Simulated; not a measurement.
# What (BeTe)1(CuBr)3 [001] superlattice, started as zinc blende distorts into

Wanted: the energy along a soft mode of (BeTe)1(CuBr)3 [001] superlattice, started as zinc blende and the structure at the end.

Calculated with an electronic-structure code; DFT PBE, scalar-relativistic, plane waves, PAW.

The structure was built from a prototype and need not be the compound's stable phase.

### 1. The structure

The structure is orthorhombic, space group Pmm2 (No. 25). The conventional cell has a = 4.012 Å, b = 4.129 Å, c = 11.356 Å, α = 90.00°, β = 90.00°, γ = 90.00°. Nearest to Be lie 2 Te at 2.36 Å and 2 Br at 2.49 Å. Nearest to Br lie 4 Cu at 2.44 to 2.56 Å. Nearest to Br lie 4 Cu at 2.45 to 2.53 Å. Br has 2 Be at 2.49 Å and 2 Cu at 2.51 Å nearest. Cu has 2 Te at 2.52 Å and 2 Br at 2.56 Å nearest. Nearest to Cu lie 4 Br at 2.44 to 2.53 Å. Farther neighbours and most contacts between anions are not listed.

As a file:

```cif
data_structure
_symmetry_space_group_name_H-M 'Pmm2'
_symmetry_Int_Tables_number 25
_cell_length_a 4.0115
_cell_length_b 4.1293
_cell_length_c 11.3559
_cell_angle_alpha 90.000
_cell_angle_beta 90.000
_cell_angle_gamma 90.000
_cell_volume 188.11
loop_
_atom_site_label
_atom_site_type_symbol
_atom_site_symmetry_multiplicity
_atom_site_Wyckoff_symbol
_atom_site_fract_x
_atom_site_fract_y
_atom_site_fract_z
_atom_site_occupancy
Be1 Be 1 a 0.00000 0.00000 0.00411 1
Br1 Br 1 b 0.00000 0.50000 0.38187 1
Br2 Br 1 c 0.50000 0.00000 0.63200 1
Br3 Br 1 b 0.00000 0.50000 0.88206 1
Cu1 Cu 1 d 0.50000 0.50000 0.24116 1
Cu2 Cu 1 a 0.00000 0.00000 0.49621 1
Cu3 Cu 1 d 0.50000 0.50000 0.74852 1
Te1 Te 1 c 0.50000 0.00000 0.11408 1
```

### 2. Modes at Γ

The cell comes from relaxations at this level that are not shown. The zone centre is the only wavevector solved here; it holds the modes that light can see, as far as symmetry allows. No field response is asked.

input.yaml

```yaml
crystal:
  lattice:
    - [2.8365710433, 2.8365710433, 0.0]
    - [-2.9198783072, 2.9198783072, 0.0]
    - [0.0, 0.0, 11.3558718091]
  atoms:
    - { symbol: Be, position: [0.0, 0.0, 0.0041053265] }
    - { symbol: Br, position: [0.0, 0.5, 0.3818660114] }
    - { symbol: Br, position: [0.5, 0.0, 0.6320044287] }
    - { symbol: Br, position: [0.0, 0.5, 0.8820627585] }
    - { symbol: Cu, position: [0.5, 0.5, 0.2411571007] }
    - { symbol: Cu, position: [0.0, 0.0, 0.4962096554] }
    - { symbol: Cu, position: [0.5, 0.5, 0.7485152852] }
    - { symbol: Te, position: [0.5, 0.0, 0.1140794336] }
kpoints:
  mp_grid: { grid: [8, 8, 4] }
hamiltonian:
  xc: pbe
scf:
  occupations: { method: gaussian, width: 0.01 }
output:
  eigenvalues: true
phonons:
  method: dfpt
```

The run is started by

```bash
dft run input.yaml --threads 8 --pin off --max-ram 14336MiB --backend cpu --events-out ev --progress --plain --runs-dir out
```

Numbers of over 12 decimals in the logs are rounded to 6 here.

Log:

```text
zone centre: on kpoints.mp_grid the ground state, and the responses unless they are solved on pairs of k-points, stand on 102 of the mesh's 256 k-points, reduced under 2 symmetry operations, with k and −k counted as one. Each operation leaves every solved displacement unchanged or reverses it
Engine: dft, x86_64-unknown-linux-gnu
Pseudopotentials: kind: paw
Pseudopotential: Be, paw, valence charge 2, recommended cutoff 420 eV (normal), Be.paw
Pseudopotential: Br, paw, valence charge 7, recommended cutoff 420 eV (normal), Br.paw
Pseudopotential: Cu, paw, valence charge 19, recommended cutoff 420 eV (normal), Cu.paw
Pseudopotential: Te, paw, valence charge 16, recommended cutoff 420 eV (normal), Te.paw
Functional definition: PBE
  parameter kappa = 0.804
  parameter beta = 0.066725
  exchange = pbe_x(kappa = kappa, mu = beta*pi^2/3)
  correlation = pbe_c(beta = beta)
Crystal: 8 atoms, lattice volume = 188.109 Å³
Basis set: ecut = 420 eV, 3665 PW (Γ), exchange–correlation on 54×60×160 points (8 copies of the dense FFT grid, shifted against one another)
Bands: 58, of which v1, the nominal top of the filled ones, is band 48 counted from 1 (47 counted from 0)
Symmetry: 4 space group operations
k-points: 102 of 256 (irreducible under 2 space group operations, time reversal used)
Non-local potential: Be, projectors of the file, l = 0: 2, l = 1: 2, l = 2: 1
Non-local potential: Br, projectors of the file, l = 0: 2, l = 1: 2, l = 2: 2
Non-local potential: Cu, projectors of the file, l = 0: 3, l = 1: 2, l = 2: 3, l = 3: 1
Non-local potential: Te, projectors of the file, l = 0: 2, l = 1: 2, l = 2: 2, l = 3: 2
PAW form: soft (Blöchl's): semilocal exchange-correlation on the pseudo side does not see the compensation charge
PAW one-centre angular grid: Be, 110 points (default); XC on 64 Gauss nodes
PAW one-centre angular grid: Br, 110 points (default); XC on 64 Gauss nodes
PAW one-centre angular grid: Cu, 590 points (default); XC on 64 Gauss nodes
PAW one-centre angular grid: Te, 590 points (default); XC on 64 Gauss nodes
Initial density: superposition of atomic densities (neutral atoms: chi_scale 0, normalization atom), corrected by the library's trained network
Initial wavefunctions: pseudopotential atomic-orbital guess
Functional: x = pbe(κ = 0.804, μ = 0.219515), c = pbe(β = 0.066725)
SCF iter   1: F=—  HF=-35299.704453 eV  |F-HF|=—  |Δ(HF+E_count)|=         —  Δρ=2.51e-3  dr2=4.50e-2  ethr=1.77e-3  ⟨swp⟩=8.4  Hψ=26087  notcnv=0  defer=14
preconditioner: auto → Resta (q_TF=auto, 2.439 Å⁻¹)  ε∞=7.2  [insulator: Δε(μ)=0.340 eV  Ē_g=8.569 eV  σ=0.010 eV  W_gap=1.00  n_scr=48 (ndim 8)  ℏωp=21.3 eV  f_vac=0.095  D(μ)=0.00/eV (n_scr^D=0)  ε∞_Penn≈7.2]
SCF iter   2: F=—  HF=-35299.705098 eV  |F-HF|=—  |Δ(HF+E_count)|=   6.45e-4  Δρ=2.29e-3  dr2=9.51e-3  ethr=4.69e-5  ⟨swp⟩=2.8  Hψ=10243  notcnv=0  defer=383
SCF iter   3: F=—  HF=-35299.703918 eV  |F-HF|=—  |Δ(HF+E_count)|=   1.18e-3  Δρ=1.42e-3  dr2=6.19e-3  ethr=9.90e-6  ⟨swp⟩=2.0  Hψ=10964  notcnv=0  defer=383
SCF iter   4: F=—  HF=-35299.703007 eV  |F-HF|=—  |Δ(HF+E_count)|=   9.12e-4  Δρ=3.44e-4  dr2=1.22e-3  ethr=6.45e-6  ⟨swp⟩=2.0  Hψ=7693  notcnv=0  defer=383
SCF iter   5: F=—  HF=-35299.702861 eV  |F-HF|=—  |Δ(HF+E_count)|=   1.46e-4  Δρ=2.45e-4  dr2=1.37e-4  ethr=1.27e-6  ⟨swp⟩=2.0  Hψ=8746  notcnv=0  defer=383
SCF iter   6: F=—  HF=-35299.702894 eV  |F-HF|=—  |Δ(HF+E_count)|=   3.32e-5  Δρ=3.45e-4  dr2=1.43e-4  ethr=1.42e-7  ⟨swp⟩=2.0  Hψ=10295  notcnv=0  defer=383
SCF iter   7: F=—  HF=-35299.702863 eV  |F-HF|=—  |Δ(HF+E_count)|=   3.07e-5  Δρ=5.89e-5  dr2=5.54e-6  ethr=1.42e-7  ⟨swp⟩=2.0  Hψ=10260  notcnv=0  defer=381
SCF iter   8: F=—  HF=-35299.702867 eV  |F-HF|=—  |Δ(HF+E_count)|=   3.77e-6  Δρ=2.52e-5  dr2=8.88e-7  ethr=5.77e-9  ⟨swp⟩=2.0  Hψ=8739  notcnv=0  defer=381
SCF iter   9: F=—  HF=-35299.702868 eV  |F-HF|=—  |Δ(HF+E_count)|=   9.71e-7  Δρ=3.75e-5  dr2=1.60e-6  ethr=9.26e-10  ⟨swp⟩=2.0  Hψ=10431  notcnv=0  defer=381  recentre
SCF iter  10: F=—  HF=-35299.702868 eV  |F-HF|=—  |Δ(HF+E_count)|=   4.23e-7  Δρ=6.88e-6  dr2=8.42e-8  ethr=9.26e-10  ⟨swp⟩=2.0  Hψ=10399  notcnv=0  defer=381
SCF iter  11: F=—  HF=-35299.702868 eV  |F-HF|=—  |Δ(HF+E_count)|=   8.82e-8  Δρ=2.29e-6  dr2=1.31e-8  ethr=8.77e-11  ⟨swp⟩=2.0  Hψ=8417  notcnv=0  defer=381
SCF iter  12: F=—  HF=-35299.702868 eV  |F-HF|=—  |Δ(HF+E_count)|=   1.28e-8  Δρ=1.08e-6  dr2=1.79e-9  ethr=1.36e-11  ⟨swp⟩=2.0  Hψ=8702  notcnv=0  defer=381
SCF iter  13: F=—  HF=-35299.702868 eV  |F-HF|=—  |Δ(HF+E_count)|=  6.11e-10  Δρ=7.37e-7  dr2=6.60e-10  ethr=1.86e-12  ⟨swp⟩=2.0  Hψ=10329  notcnv=0  defer=381
SCF iter  14: F=—  HF=-35299.702868 eV  |F-HF|=—  |Δ(HF+E_count)|=    0.00e0  Δρ=1.76e-7  dr2=6.72e-11  ethr=1.00e-12  ⟨swp⟩=2.0  Hψ=10329  notcnv=0  defer=381
SCF iter  15: F=—  HF=-35299.702868 eV  |F-HF|=—  |Δ(HF+E_count)|=  1.46e-11  Δρ=8.23e-8  dr2=1.68e-11  ethr=1.00e-12  ⟨swp⟩=1.0  Hψ=5535  notcnv=0  defer=381
SCF iter  16: F=—  HF=-35299.702868 eV  |F-HF|=—  |Δ(HF+E_count)|=  7.28e-12  Δρ=1.72e-7  dr2=3.30e-11  ethr=1.00e-12  ⟨swp⟩=12.4  Hψ=32215  notcnv=0  recentre
SCF iter  17: F=-35299.702868 eV  HF=-35299.702868 eV  |F-HF|=7.28e-12  |Δ(HF+E_count)|=  7.28e-12  Δρ=2.10e-8  dr2=1.06e-12  ethr=1.00e-12  ⟨swp⟩=5.0  Hψ=26333  notcnv=0
SCF 1 converged in 17 iterations: F = -35299.702868 eV  dr2 = 1.06e-12
  greatest PAW one-centre occupation: 1.000 electrons in one spin orbital (limit 2), on the Cu atom at site 5 (counted from 0), in its partial waves of l = 0
DFPT response loops at Γ: preconditioner auto → Resta (q_TF=auto, 2.439 Å⁻¹)  ε∞=16.5 (no band partly filled); β = 1.00, the filter's whole step (`scf.mixing.beta` (0.50) is not read by the response loops at its default; to damp them type it under 1.00, their step now; it binds the ground state too); Broyden in place of MSR1
SCF converged after 17 iterations
Free energy (F): -35299.702868 eV
Harris-Foulkes:  -35299.702868 eV  (|F-HF|=7.28e-12)
Internal energy: -35299.702868 eV  (E = F + TS)
E sigma→0 (E₀):  -35299.702868 eV
Fermi energy:    7.390200 eV
--- Per-component energies (eV) ---
  E_band       = -1874.383721
  E_kinetic    = 1499.176349
  E_local      = -20775.756546  (includes V_loc(G=0)·N_el)
  E_nonlocal   = 1121.812228
  E_hartree    = 9450.193492
  E_xc         = -1196.861348
  E_vxc        = -770.232102  (∫ρ·V_xc dr)
  E_paw        = -16492.938132  (= ΣΔE_a)
  E_vpaw       = -1849.771319  (= ΣTr[D̂ρ^β])
  E_aug_tail   = 0.000648  (compensation charges beyond the density's cutoff)
  E_ewald      = -8905.329558
  E_smearing   = -0.000000  (= −TS)
  E_closure    = -0.000000  (closes the sum)
  Σ components = -35299.702868   (vs F -35299.702868, Δ=0.00e0)
--- Band table (eV; the first three rows and the last of 102) ---
  k-point 0: bands = [... 44 lower, 6.2797, 6.5981, 6.6365, 7.1172, 7.5008, 8.9227, 9.6083, 9.9236, ... 6 higher]
  k-point 1: bands = [... 44 lower, 6.3302, 6.4860, 6.5446, 7.0807, 7.8256, 8.8263, 9.5157, 9.8788, ... 6 higher]
  k-point 2: bands = [... 44 lower, 6.3693, 6.3821, 6.4634, 7.0403, 8.3416, 8.4853, 9.4182, 9.8362, ... 6 higher]
  k-point 101: bands = [... 44 lower, 5.5499, 5.7304, 5.7965, 5.8545, 9.2587, 10.4576, 10.4686, 10.4688, ... 6 higher]
--- Phonons (Γ-DFPT): 16 representative perturbations + reference, on 102 of 256 k-points (Σ response iterations 59) ---
  k mesh reduced under 2 symmetry operations, with k and −k counted as one. Each operation leaves every solved displacement unchanged or reverses it
  ASR residual: 3.168e-4 → 0.000e0 eV/Å²; symmetrization residual: 2.445e-6 eV/Å²
  ASR residual per site (eV/Å²): 3.17e-4 1.08e-5 8.79e-6 1.16e-5 1.98e-6 1.76e-5 2.11e-5 1.69e-5
  Γ frequencies (cm⁻¹): -172.55 0.00 0.00 0.00 34.21 42.32 43.67 44.74 60.06 76.85 79.68 88.90 92.52 109.27 121.41 128.08 134.19 148.06 151.60 159.72 166.03 195.41 449.95 521.49
  non-analytic LO–TO correction: not included (Born effective charges unavailable; polar crystals: no LO–TO splitting at Γ)
```

The job ended after 4.5 min (8 threads of Intel Xeon Platinum 8488C (Sapphire Rapids), shared host; peak memory 3.7 GiB; 31 min of CPU time).

Numbers from this step:

| Quantity | Value |
| --- | --- |
| gap on the k-mesh | 0.2216 eV |
| volume per atom | 23.51 Å³ |
| sum-rule residual before enforcement | 3.17e-4 eV/Å² |
| point group | mm2 |
| highest optical mode at the zone centre (no LO-TO term) | 521.5 cm⁻¹ |
| lowest optical zone-centre mode | -172.6 cm⁻¹ |

Without the LO-TO term. Patterns of degenerate modes are one choice out of their space. The modes at Γ (shares of kinetic energy by element, %) (negative means imaginary):

| mode | frequency (cm⁻¹) | symmetry | Be % | Br % | Cu % | Te % |
| --- | --- | --- | --- | --- | --- | --- |
| 1 | -172.6 | B2 | 91 | 9 | 0 | 0 |
| 2 | 0.0 | acoustic | 2 | 42 | 34 | 23 |
| 3 | 0.0 | acoustic | 2 | 42 | 34 | 23 |
| 4 | 0.0 | acoustic | 2 | 42 | 34 | 23 |
| 5 | 34.2 | B1 | 0 | 22 | 75 | 3 |
| 6 | 42.3 | B1 | 0 | 25 | 75 | 1 |
| 7 | 43.7 | B2 | 0 | 27 | 48 | 26 |
| 8 | 44.7 | B2 | 0 | 39 | 58 | 3 |
| 9 | 60.1 | B1 | 4 | 1 | 37 | 58 |
| 10 | 76.8 | B2 | 7 | 68 | 16 | 9 |
| 11 | 79.7 | A1 | 1 | 18 | 50 | 32 |
| 12 | 88.9 | A1 | 0 | 39 | 58 | 3 |
| 13 | 92.5 | B1 | 0 | 60 | 34 | 6 |
| 14 | 109.3 | B1 | 0 | 74 | 25 | 0 |
| 15 | 121.4 | A1 | 0 | 44 | 56 | 0 |
| 16 | 128.1 | B1 | 0 | 76 | 20 | 4 |
| 17 | 134.2 | A1 | 0 | 55 | 43 | 2 |
| 18 | 148.1 | A1 | 0 | 84 | 8 | 8 |
| 19 | 151.6 | B2 | 0 | 53 | 47 | 0 |
| 20 | 159.7 | A1 | 0 | 17 | 53 | 30 |
| 21 | 166.0 | B2 | 0 | 61 | 39 | 0 |
| 22 | 195.4 | B2 | 0 | 1 | 59 | 40 |
| 23 | 449.9 | A1 | 96 | 1 | 0 | 3 |
| 24 | 521.5 | B1 | 94 | 0 | 0 | 6 |

Displacements in mode 1 (-172.6 cm⁻¹), the largest set to 1:
```
Be1 -1.00  1.00  0.00
Br2  0.00  0.00  0.00
Br3  0.02 -0.02  0.00
Br4  0.10 -0.10  0.00
Cu5 -0.01  0.01  0.00
Cu6  0.00  0.00  0.00
Cu7  0.01 -0.01  0.00
Te8 -0.01  0.01  0.00
```

Displacements in mode 8 (44.7 cm⁻¹), the largest set to 1:
```
Be1 -0.27  0.27  0.00
Br2  0.71 -0.71  0.00
Br3 -0.40  0.40  0.00
Br4 -0.20  0.20  0.00
Cu5 -0.19  0.19  0.00
Cu6  1.00 -1.00  0.00
Cu7 -0.56  0.56  0.00
Te8 -0.17  0.17  0.00
```

Before it was imposed, the acoustic sum rule was missed by 3.2e-4 eV/Å². Small misses are needed for a sound result but don't prove that mesh and cutoff are converged. The lowest optical mode is imaginary, 172.6i cm⁻¹, so the energy falls along it.

### 3. The mode frozen in, largest atomic shift 0 Å

The mode followed lies at Γ with frequency 172.5i cm⁻¹, the softest among the wavevectors solved. At small amplitude the distorted cell has space group no. 6 by a symmetry search on the positions. The undistorted cell that holds it gives the zero of energy on the same k mesh.

Changes to input.yaml since step 2:

```diff
@@ -21,4 +21,4 @@
 output:
+  forces: true
+  stress: true
   eigenvalues: true
-phonons:
-  method: dfpt
```

Log:

```text
[...]
Crystal: 8 atoms, lattice volume = 188.109 Å³
Basis set: ecut = 420 eV, 3665 PW (Γ), exchange–correlation on 54×60×160 points (8 copies of the dense FFT grid, shifted against one another)
Bands: 58, of which v1, the nominal top of the filled ones, is band 48 counted from 1 (47 counted from 0)
Symmetry: 4 space group operations
[...]
k-point 0: bands = [... 44 lower, 6.2797, 6.5981, 6.6365, 7.1172, 7.5008, 8.9227, 9.6084, 9.9236, ... 5 higher]
  k-point 1: bands = [... 44 lower, 6.3302, 6.4860, 6.5446, 7.0807, 7.8255, 8.8263, 9.5157, 9.8788, ... 5 higher]
  k-point 2: bands = [... 44 lower, 6.3693, 6.3820, 6.4634, 7.0403, 8.3416, 8.4853, 9.4182, 9.8362, ... 5 higher]
  k-point 74: bands = [... 44 lower, 5.5499, 5.7303, 5.7965, 5.8545, 9.2588, 10.4576, 10.4685, 10.4686, ... 5 higher]
[key lines of the parts left out:]
SCF converged after 10 iterations
Free energy (F): -35299.702868 eV
Fermi energy:    7.390188 eV
P = ⅓ Tr σ = 0.0005 GPa (0.005 kbar)
```

It took 11 s on 8 threads; peak memory 1.1 GiB; 84 s of CPU time.

Numbers from this step:

```
pressure                         : 5.14e-4 GPa
gap on the k-mesh                : 0.2215 eV
energy from the undistorted cell : 0 meV/atom
```

The run ends at a pressure of 0.00 GPa, with forces up to 2.6e-4 eV/Å.

### 4. The mode frozen in, largest atomic shift 0.32 Å

The atoms are moved along the unstable eigenvector, the largest shift by 0.32 Å, with the cell fixed.

input.yaml, the sections that differ from step 3:

```yaml
crystal:
  lattice:
    - [2.8365710433, 2.8365710433, 0.0]
    - [-2.9198783072, 2.9198783072, 0.0]
    - [0.0, 0.0, 11.3558718091]
  atoms:
    - { symbol: Be, position: [0.0, 0.0774943837, 0.0041053265] }
    - { symbol: Br, position: [0.0, 0.499951943, 0.3818660114] }
    - { symbol: Br, position: [0.5, -0.0016884326, 0.6320044287] }
    - { symbol: Br, position: [0.0, 0.492028947, 0.8820627585] }
    - { symbol: Cu, position: [0.5, 0.5005313934, 0.2411571007] }
    - { symbol: Cu, position: [0.0, 0.0001233284, 0.4962096554] }
    - { symbol: Cu, position: [0.5, 0.4993966462, 0.7485152852] }
    - { symbol: Te, position: [0.5, 0.0005800445, 0.1140794336] }
# kpoints, hamiltonian, scf, output: as in step 3
```

Log:

```text
[...]
Crystal: 8 atoms, lattice volume = 188.109 Å³
Basis set: ecut = 420 eV, 3665 PW (Γ), exchange–correlation on 54×60×160 points (8 copies of the dense FFT grid, shifted against one another)
Bands: 58, of which v1, the nominal top of the filled ones, is band 48 counted from 1 (47 counted from 0)
Symmetry: 2 space group operations
[...]
k-point 0: bands = [... 44 lower, 6.2715, 6.5998, 6.6034, 7.0855, 7.5744, 8.9754, 9.5722, 9.9578, ... 5 higher]
  k-point 1: bands = [... 44 lower, 6.3092, 6.4735, 6.5462, 7.0540, 7.8798, 8.8834, 9.5180, 9.8546, ... 5 higher]
  k-point 2: bands = [... 44 lower, 6.3399, 6.3806, 6.4558, 7.0226, 8.3506, 8.5799, 9.4552, 9.7595, ... 5 higher]
  k-point 89: bands = [... 44 lower, 5.5362, 5.7232, 5.7818, 5.8404, 9.2159, 10.2496, 10.3950, 10.6038, ... 5 higher]
[key lines of the parts left out:]
SCF converged after 10 iterations
Free energy (F): -35299.726978 eV
Fermi energy:    7.421931 eV
P = ⅓ Tr σ = 0.2437 GPa (2.437 kbar)
```

The job ended after 14 s (8 threads; peak memory 1.2 GiB).

Numbers from this step:

* pressure: 0.2437 GPa
* gap on the k-mesh: 0.3051 eV
* energy from the undistorted cell: -3.014 meV/atom

The energy, extrapolated to zero smearing, is -3.01 meV/atom against the undistorted cell.

The run ends at a pressure of 0.24 GPa, with forces up to 0.43 eV/Å.

### 5. Energy along the mode, all amplitudes (two of the runs are shown above)

An imaginary frequency means negative curvature, so the energy should fall and then rise again as anharmonic terms take over.

This step gave:

- depth at the lowest point sampled: 3.014 meV/atom
- largest atomic shift at that point: 0.32 Å

Table of energy from the parent by largest atomic shift:

| largest atomic shift (Å) | energy from the parent (meV/atom) |
| --- | --- |
| 0.000 | 0 |
| 0.040 | -0.107 |
| 0.080 | -0.418 |
| 0.140 | -1.18 |
| 0.220 | -2.38 |
| 0.320 | -3.01 |
| 0.450 | 0.935 |
| 0.600 | 19.3 |

Displacement at unit largest shift by atom:

| atom | x (Å) | y (Å) | z (Å) | size |
| --- | --- | --- | --- | --- |
| Be1 | -0.707 | 0.707 | 0.000 | 1.000 |
| Br2 | 0.000 | 0.000 | 0.000 | 0.000 |
| Br3 | 0.015 | -0.015 | 0.000 | 0.021 |
| Br4 | 0.073 | -0.073 | 0.000 | 0.103 |
| Cu5 | -0.005 | 0.005 | 0.000 | 0.007 |
| Cu6 | -0.001 | 0.001 | 0.000 | 0.001 |
| Cu7 | 0.006 | -0.006 | 0.000 | 0.008 |
| Te8 | -0.005 | 0.005 | 0.000 | 0.007 |

The lowest of the steps tried is at 0.32 Å, 3.01 meV/atom below the parent; the bottom of the well need not coincide with a step.

(Part 1 of 3 ends here.)

[Logs are printed without paths, hosts, clocks, repeated set-up lines and the standing remarks that a program may print on its own settings, such as how far it seeks lower states.]

[Hosts, paths, dates, database ids (printed as entryN), source tags and the programs' standing remarks are cut or masked in the printed files.]
